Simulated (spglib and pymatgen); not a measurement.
Space group C2/m (No. 12); a = 14.174 Å, b = 11.396 Å, c = 6.679 Å, α = 90.00°, β = 112.14°, γ = 90.00°

| atom | site | symmetry | x | y | z |
|---|---|---|---|---|---|
| Os | 2a | 2/m | 0.0000 | 0.0000 | 0.0000 |
| Se | 4i | m | 0.2787 | 0.0000 | 0.2680 |
| Br | 8j | 1 | 0.1039 | 0.1531 | 0.2533 |
| Br | 8j | 1 | 0.3711 | 0.1583 | 0.2008 |
| Br | 4i | m | 0.1254 | 0.0000 | 0.8215 |
| Br | 4i | m | 0.1502 | 0.5000 | 0.3475 |

Question: List all atoms of the conventional cell.

Answer: 30 atoms, in fractional coordinates:

```csv
atom,x,y,z
Os,0.0000,0.0000,0.0000
Os,0.5000,0.5000,0.0000
Se,0.2213,0.5000,0.7320
Se,0.2787,0.0000,0.2680
Se,0.7213,0.0000,0.7320
Se,0.7787,0.5000,0.2680
Br,0.1039,0.1531,0.2533
Br,0.1039,0.8469,0.2533
Br,0.3961,0.3469,0.7467
Br,0.3961,0.6531,0.7467
Br,0.6039,0.3469,0.2533
Br,0.6039,0.6531,0.2533
Br,0.8961,0.1531,0.7467
Br,0.8961,0.8469,0.7467
Br,0.1289,0.3417,0.7992
Br,0.1289,0.6583,0.7992
Br,0.3711,0.1583,0.2008
Br,0.3711,0.8417,0.2008
Br,0.6289,0.1583,0.7992
Br,0.6289,0.8417,0.7992
Br,0.8711,0.3417,0.2008
Br,0.8711,0.6583,0.2008
Br,0.1254,0.0000,0.8215
Br,0.3746,0.5000,0.1785
Br,0.6254,0.5000,0.8215
Br,0.8746,0.0000,0.1785
Br,0.1502,0.5000,0.3475
Br,0.3498,0.0000,0.6525
Br,0.6502,0.0000,0.3475
Br,0.8498,0.5000,0.6525
```

Structure: Materials Project mp-1104676, relaxed with DFT. By spglib and pymatgen, symprec 0.01 Å.
